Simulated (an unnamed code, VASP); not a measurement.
# SnTeS: VASP beside the unnamed code, part 2 of 2

Aim: how closely do two programs agree when they are given the same cell, functional and k mesh? Of the first pair: The structure shown is the start of the unnamed-code relaxation below; VASP solves that cell, so the two are compared at the walk's first step.

VASP 6.6.1 and the unnamed code.

So far: Starting point; the unnamed code: relaxation, revPBE; VASP: single point, revPBE, start cell, pair 1.

### Step 3. VASP: single point, revPBE, start cell, pair 1 (continued)

Level of this step: revPBE; plane waves and PAW (Te, Sn_d, S) (VASP).

Numbers of over 12 decimals in the logs are rounded to 6 here.

Parts of OUTCAR (step 3):

```text
ion  position               nearest neighbor table
   1  0.000  0.000  0.368-   2 2.81   2 2.81   2 2.81
   2  0.333  0.667  0.313-   3 2.72   3 2.72   3 2.72   1 2.81   1 2.81   1 2.81
   3  0.667  0.333  0.263-   2 2.72   2 2.72   2 2.72

  LATTYP: Found a hexagonal cell.
 ALAT       =     3.9275520000
 C/A-ratio  =     7.6741463894

 Subroutine GETGRP returns: Found  6 space group operations
 (whereof  6 operations were pure point group operations)

The static configuration has the point symmetry C_3v.

 Found      8 irreducible k-points:

   k-points           NKPTS =      8   k-points in BZ     NKDIM =      8   number of bands    NBANDS=     19

   dimension x,y,z NGX =    28 NGY =   28 NGZ =  200
   dimension x,y,z NGXF=    56 NGYF=   56 NGZF=  400

   ENCUT  =  400.0 eV  29.40 Ry    5.42 a.u.   6.40  6.40 49.15*2*pi/ulx,y,z

   NELECT =      26.0000    total number of electrons

 k-points in reciprocal lattice and weights: Automatic mesh
   0.00000000  0.00000000  0.00000000       0.020
   0.14285714 -0.00000000  0.00000000       0.122
   0.28571429 -0.00000000  0.00000000       0.122
   0.42857143  0.00000000  0.00000000       0.122
   0.14285714  0.14285714  0.00000000       0.122
   0.28571429  0.14285714  0.00000000       0.245
   0.42857143  0.14285714  0.00000000       0.122
   0.28571429  0.28571429  0.00000000       0.122

 dipolmoment           0.000000      0.000000     -0.085779 electrons x Angstroem

 average (electrostatic) potential at core
       1 -97.2600       2-110.5562       3 -94.2611

 E-fermi :  -3.1812

 k-point     1 :       0.0000    0.0000    0.0000
  band No.  band energies     occupation
    ...
      9      -4.6083      2.00000
     10      -4.4578      2.00000
     11      -4.4578      2.00000
     12      -3.3846      1.96634
     13      -3.3846      1.96634
     14      -2.1605      0.00000
     15      -0.3701      0.00000
     16       0.5813      0.00000
     17       0.5813      0.00000
     18       1.2320      0.00000
    ...

 k-point     2 :       0.1429   -0.0000    0.0000
  band No.  band energies     occupation
    ...
      9      -5.5453      2.00000
     10      -4.8309      2.00000
     11      -4.6099      2.00000
     12      -4.4342      2.00000
     13      -3.4771      1.99463
     14      -1.6381      0.00000
     15       0.0308      0.00000
     16       1.0417      0.00000
     17       1.0687      0.00000
     18       1.6365      0.00000
    ...

 k-point     3 :       0.2857   -0.0000    0.0000
  band No.  band energies     occupation
    ...
      9      -6.9740      2.00000
     10      -5.6094      2.00000
     11      -5.4641      2.00000
     12      -4.3278      2.00000
     13      -3.7146      1.99995
     14      -2.2214      0.00000
     15       0.3728      0.00000
     16       1.4170      0.00000
     17       1.6938      0.00000
     18       2.3989      0.00000
    ...

  Total        1.5877413      1.5877415      1.7534998      0.0000000      0.0000000      0.0000000
  in kB        6.3177694      6.3177701      6.9773376      0.0000000      0.0000000      0.0000000
  external PRESSURE =       6.5376257 kB  Pullay stress =       0.0000000 kB

  energy-cutoff  :      400.00
  volume of cell :      402.65
      direct lattice vectors                 reciprocal lattice vectors
     3.927552000  0.000000000  0.000000000     0.254611524  0.147000024  0.000000000
    -1.963776000  3.401360000  0.000000000     0.000000000  0.294000047  0.000000000
     0.000000000  0.000000000 30.140609000     0.000000000  0.000000000  0.033177830

 POSITION                                       TOTAL-FORCE (eV/Angst)
 -----------------------------------------------------------------------------------
      0.00000      0.00000     11.10276        -0.000000      0.000000      1.447466
     -0.00000      2.26757      9.44138         0.000000      0.000000     -1.861065
      1.96378      1.13379      7.93246         0.000000     -0.000000      0.413599
 -----------------------------------------------------------------------------------
    total drift:                               -0.000000     -0.000001     -0.000734

  FREE ENERGIE OF THE ION-ELECTRON SYSTEM (eV)
  ---------------------------------------------------
  free  energy   TOTEN  =       -10.5815688326 eV

  energy  without entropy=      -10.5803999446  energy(sigma->0) =      -10.58098439

 vacuum level on the upper side and lower side of the slab         1.690         2.852

 total charge
# of ion       s       p       d       tot
------------------------------------------
    1        1.390   2.036   0.033   3.458
    2        1.064   1.008  10.085  12.157
    3        1.369   2.279   0.000   3.648
--------------------------------------------------
tot          3.823   5.323  10.118  19.263

[... 3 further parts left out ...]
```

### Step 4. Comparison

Known differences besides the potentials themselves: the unnamed code cuts the interaction across the vacuum, VASP repeats the sheet with a dipole correction (LDIPOL); the data sets hold 36 valence electrons in the unnamed code (on its default PAW (the set named soft_2) files) and 26 in VASP; the cutoff is 420 eV in the unnamed code and 400 eV in VASP; the unnamed code makes its cores anew for this functional, VASP keeps those of its PBE data sets. Total energies have different zeros and are not compared.

Forces (eV/Å; atoms numbered as in POSCAR):

```csv
atom,"unnamed code x, y, z","VASP x, y, z"
Te1,"0.000, 0.000, 1.432","0.000, 0.000, 1.447"
Sn2,"0.000, 0.000, -1.842","0.000, 0.000, -1.861"
S3,"0.000, 0.000, 0.411","0.000, 0.000, 0.414"
```

The forces differ by 8.2 meV/Å r.m.s., which is 1.0 % of the r.m.s. force of 0.798 eV/Å (both taken over all components). Where the cell holds vacuum, a pressure given here is an average over it and none of the material.

### Step 5. The unnamed code: relaxation, revPBE

This run makes the geometry at which the two programs are then compared.

The structure compared here is the end of the unnamed-code relaxation.

This is the run of step 2 again, met here at its other cell.

### Step 6. VASP: single point, revPBE, relaxed cell, pair 2

The same cell, functional, mesh and smearing now go to VASP, with its own data sets.

INCAR

```
SYSTEM = SnTeS
PREC = Accurate
ENCUT = 400
EDIFF = 1E-06
NELM = 120
ISMEAR = -1
SIGMA = 0.05
LREAL = .FALSE.
ALGO = Normal
GGA = RE
NBANDS = 19
LORBIT = 11
LWAVE = .FALSE.
LCHARG = .FALSE.
ISIF = 2
LDIPOL = .TRUE.
IDIPOL = 3
DIPOL = 0.5 0.5 0.315
LVHAR = .TRUE.
LASPH = .TRUE.
GGA_COMPAT = .FALSE.
NELMDL = -8
```

POSCAR

```
SnTeS
1.0
    3.9053425320      0.0000000029      0.0000000000
   -1.9526712685      3.3821258418      0.0000000000
    0.0000000000      0.0000000000     30.1406092062
Te Sn S
1 1 1
Direct
    0.0000000000      0.0000000000      0.3736837842
    0.3333333333      0.6666666667      0.3091286981
    0.6666666667      0.3333333333      0.2619791866
```

KPOINTS

```
Automatic mesh
0
Gamma
7 7 1
0 0 0
```

PAW data sets: Te, Sn_d and S (PBE family, release 64).

On the command line:

```sh
mpirun -np 1 vasp_std
```

Log:

```text
[banner, memory and clock lines left out]
running    1 mpi-ranks, on    1 nodes
[...]
[... a notice as in an earlier step ...]

 LDA part: xc-table for (Slater+PW92), standard interpolation
 POSCAR, INCAR and KPOINTS ok, starting setup
[...]
entering main loop
       N       E                     dE             d eps       ncg     rms          rms(c)
DAV:   1     0.160406364547E+03    0.16041E+03   -0.94082E+03   368   0.839E+02
DAV:   2     0.814941849156E+01   -0.15226E+03   -0.14961E+03   391   0.205E+02
DAV:   3    -0.105486386547E+02   -0.18698E+02   -0.18589E+02   400   0.800E+01
DAV:   4    -0.110608326584E+02   -0.51219E+00   -0.51160E+00   429   0.165E+01
[...]
DAV:  25    -0.107589545292E+02   -0.47258E-05   -0.71436E-08   326   0.110E-03    0.943E-04
DAV:  26    -0.107589565933E+02   -0.20641E-05   -0.40941E-08   340   0.867E-04    0.113E-03
DAV:  27    -0.107589570223E+02   -0.42901E-06   -0.61069E-09   279   0.427E-04
   1 F= -.10758957E+02 E0= -.10753684E+02  d E =-.105468E-01
```

From OUTCAR (step 6):

```text
  Total       -0.0378250     -0.0378250     -0.0236271     -0.0000000      0.0000000     -0.0000000
  in kB       -0.1522261     -0.1522261     -0.0950869     -0.0000000      0.0000000     -0.0000000
  external PRESSURE =      -0.1331797 kB  Pullay stress =       0.0000000 kB

 POSITION                                       TOTAL-FORCE (eV/Angst)
 -----------------------------------------------------------------------------------
      0.00000      0.00000     11.26306         0.000000     -0.000000     -0.000016
     -0.00000      2.25475      9.31733         0.000000     -0.000000      0.002489
      1.95267      1.12738      7.89621        -0.000000      0.000000     -0.002472
 -----------------------------------------------------------------------------------
    total drift:                               -0.000000      0.000000      0.000769

  FREE ENERGIE OF THE ION-ELECTRON SYSTEM (eV)
  ---------------------------------------------------
  free  energy   TOTEN  =       -10.7589570223 eV

  energy  without entropy=      -10.7484102079  energy(sigma->0) =      -10.75368362

[... 1 part as in an earlier step ...]

[... 2 further parts left out ...]
[key lines of the parts left out:]
E-fermi :  -2.8465
```

### Step 7. Side by side

What differs besides the data sets and the points named for the pairs above, as far as they apply: the data sets hold 36 valence electrons in the unnamed code (on its default PAW (the set named soft_2) files) and 26 in VASP. Total energies have different zeros and are not compared.

The largest component of a force difference here is 5 meV/Å. Where the cell holds vacuum, a pressure given here is an average over it and none of the material.

### Step 8. Outcome

| Property | Result |
| --- | --- |
| r.m.s. force difference (single point, revPBE, start cell, pair 1) | 1.0 % of the r.m.s. force |
| r.m.s. force difference (single point, revPBE, relaxed cell, pair 2) | 2.5 meV/Å |

What this shows: The r.m.s. force difference is 1.0 % of the r.m.s. force (single point, revPBE, start cell, pair 1), within the 3 % picked in this series as the mark of a large difference. The data sets hold unlike numbers of valence electrons (36 in the unnamed code and 26 in VASP), so part of the differences may come from the potentials. Such differences can come from data sets, numerical settings and the points named under the comparisons, not from the functional's error against experiment.

[Lines on the potential files, build, host, timing and source positions are cut from VASP's logs without a mark.]

[Logs are printed without paths, hosts, clocks, repeated set-up lines and the standing remarks that a program may print on its own settings, such as how far it seeks lower states.]

[Hosts, paths, dates, database ids (printed as entryN), source tags and the programs' standing remarks are cut or masked in the printed files.]

[VASP runs that did not converge can be left out without a line of their own.]
